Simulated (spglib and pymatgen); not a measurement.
NdCuGe in P-6m2

```cif
data_CuGeNd
_chemical_formula_sum 'Nd1 Cu1 Ge1'
_space_group_name_H-M_alt 'P-6m2'
_space_group_IT_number 187
_space_group_name_Hall 'P -6 2'
_cell_length_a 4.17119
_cell_length_b 4.17119
_cell_length_c 4.15898
_cell_angle_alpha 90.000
_cell_angle_beta 90.000
_cell_angle_gamma 120.000
loop_
_atom_site_label
_atom_site_type_symbol
_atom_site_symmetry_multiplicity
_atom_site_Wyckoff_symbol
_atom_site_fract_x
_atom_site_fract_y
_atom_site_fract_z
_atom_site_occupancy
Nd1 Nd 1 a 0.00000 0.00000 0.00000 1
Cu1 Cu 1 d 0.33333 0.66667 0.50000 1
Ge1 Ge 1 f 0.66667 0.33333 0.50000 1
```

Do the factor-group analysis of the Γ-point phonons.

Point group -6m2, 3 atoms in the primitive cell, 9 modes. Γ = 3E' + 3A2''. Acoustic: E' + A2''. IR active: 2E' + 2A2''. Raman active: 2E'. Silent: none. (Labels as in phonopy's character tables, standard setting.)

The structure is the DFT-relaxed one (GGA, GGA+U or r2SCAN) of Materials Project entry mp-1220173. By spglib and pymatgen, symprec 0.01 Å.
